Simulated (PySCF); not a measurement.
Stepwise substitution at one centre (Si F-Cl). Isolated molecules, 0 K electronic values unless said otherwise. Strings in code marks are SMILES.

Computed with PBE-D3(BJ)/def2-TZVP // PBE0-D3(BJ)/def2-TZVP (PySCF). All candidates: neutral, multiplicity 1. Excitations are Tamm–Dancoff values on a coarser integration grid. The basis has no diffuse functions, so Rydberg states are missing or too high.

```json
{
 "dipole_moment": "0.51 D",
 "S1 excitation (TDA)": "7.07 eV",
 "LUMO": "-1.29 eV"
}
```

**Question.** Which member has these values?
A) `F[Si](F)(F)Cl`
B) `F[Si](F)(Cl)Cl`
C) `F[Si](F)(F)F`
D) `F[Si](Cl)(Cl)Cl`

**Answer.** D, `F[Si](Cl)(Cl)Cl`. The others give `F[Si](F)(Cl)Cl`: 0.64 D, 7.74 eV, -0.95 eV; `F[Si](F)(F)Cl`: 0.60 D, 8.45 eV, -0.66 eV; `F[Si](F)(F)F`: 0.00 D, 10.17 eV, -0.53 eV
